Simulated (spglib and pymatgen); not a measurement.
Space group C2/m (No. 12); a = 18.9700 Å, b = 3.6841 Å, c = 9.1480 Å, α = 90.00°, β = 104.96°, γ = 90.00°

| atom | site | symmetry | x | y | z |
|---|---|---|---|---|---|
| Rb | 2b | 2/m | 0.0000 | 0.5000 | 0.0000 |
| Cr | 2c | 2/m | 0.5000 | 0.5000 | 0.5000 |
| Cr | 4i | m | 0.2955 | 0.0000 | 0.1654 |
| Cr | 4i | m | 0.3413 | 0.0000 | 0.5222 |
| Se | 4i | m | 0.2384 | 0.0000 | 0.6567 |
| Se | 4i | m | 0.4245 | 0.0000 | 0.3479 |
| Se | 4i | m | 0.0860 | 0.0000 | 0.3284 |
| Se | 4i | m | 0.3292 | 0.5000 | 0.0108 |

Problem. List all atoms of the conventional cell.

Solution. 28 atoms, in fractional coordinates:

```tsv
atom	x	y	z
Rb	0.0000	0.5000	0.0000
Rb	0.5000	0.0000	0.0000
Cr	0.0000	0.0000	0.5000
Cr	0.5000	0.5000	0.5000
Cr	0.2045	0.5000	0.8346
Cr	0.2955	0.0000	0.1654
Cr	0.7045	0.0000	0.8346
Cr	0.7955	0.5000	0.1654
Cr	0.1587	0.5000	0.4778
Cr	0.3413	0.0000	0.5222
Cr	0.6587	0.0000	0.4778
Cr	0.8413	0.5000	0.5222
Se	0.2384	0.0000	0.6567
Se	0.2616	0.5000	0.3433
Se	0.7384	0.5000	0.6567
Se	0.7616	0.0000	0.3433
Se	0.0755	0.5000	0.6521
Se	0.4245	0.0000	0.3479
Se	0.5755	0.0000	0.6521
Se	0.9245	0.5000	0.3479
Se	0.0860	0.0000	0.3284
Se	0.4140	0.5000	0.6716
Se	0.5860	0.5000	0.3284
Se	0.9140	0.0000	0.6716
Se	0.1708	0.0000	0.9892
Se	0.3292	0.5000	0.0108
Se	0.6708	0.5000	0.9892
Se	0.8292	0.0000	0.0108
```

The structure is the DFT-relaxed one (GGA, GGA+U or r2SCAN) of Materials Project entry mp-28818. (spglib and pymatgen; tolerance 0.01 Å.)
